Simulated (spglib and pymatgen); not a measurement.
Space group P4/mmm (No. 123); a = 3.985 Å, b = 3.985 Å, c = 20.041 Å, α = 90.00°, β = 90.00°, γ = 90.00°

```json
[
 {"atom": "Hf", "site": "2g", "symmetry": "4mm", "x": "0.0000", "y": "0.0000", "z": "0.1959"},
 {"atom": "Hf", "site": "2g", "symmetry": "4mm", "x": "0.0000", "y": "0.0000", "z": "0.3991"},
 {"atom": "Pt", "site": "1c", "symmetry": "4/mmm", "x": "0.5000", "y": "0.5000", "z": "0.0000"},
 {"atom": "Pt", "site": "2h", "symmetry": "4mm", "x": "0.5000", "y": "0.5000", "z": "0.2004"},
 {"atom": "Pt", "site": "2h", "symmetry": "4mm", "x": "0.5000", "y": "0.5000", "z": "0.4001"},
 {"atom": "Pt", "site": "4i", "symmetry": "2mm.", "x": "0.0000", "y": "0.5000", "z": "0.1013"},
 {"atom": "Pt", "site": "4i", "symmetry": "2mm.", "x": "0.0000", "y": "0.5000", "z": "0.3001"},
 {"atom": "Pt", "site": "2e", "symmetry": "mmm.", "x": "0.0000", "y": "0.5000", "z": "0.5000"},
 {"atom": "Pt", "site": "1a", "symmetry": "4/mmm", "x": "0.0000", "y": "0.0000", "z": "0.0000"}
]
```

In the conventional cell, repeated periodically, the Pt atom at (0.0000, 0.5000, 0.5000) of the first cell is replaced by Sc; no atom relaxes.

**Question.** Give the symmetry of the changed crystal and its independent sites.

**Answer.** Orthorhombic, point group mmm (order 8, from 16), Pearson symbol oP20. Sites in one of the equivalent settings:

Space group Pmmm (No. 47); a = b = 3.985 Å, c = 20.041 Å, α = β = γ = 90.00°

```csv
atom,site,symmetry,x,y,z
Hf,2q,mm2,0.0000,0.0000,0.1959
Hf,2q,mm2,0.0000,0.0000,0.3991
Pt,1f,mmm,0.5000,0.5000,0.0000
Pt,2t,mm2,0.5000,0.5000,0.2004
Pt,2t,mm2,0.5000,0.5000,0.4001
Pt,2s,mm2,0.5000,0.0000,0.1013
Pt,2r,mm2,0.0000,0.5000,0.1013
Pt,2s,mm2,0.5000,0.0000,0.3001
Pt,2r,mm2,0.0000,0.5000,0.3001
Pt,1d,mmm,0.5000,0.0000,0.5000
Sc,1g,mmm,0.0000,0.5000,0.5000
Pt,1a,mmm,0.0000,0.0000,0.0000
```

The structure is the DFT-relaxed one (GGA, GGA+U or r2SCAN) of Materials Project entry mp-1224475. (spglib and pymatgen; tolerance 0.01 Å.)
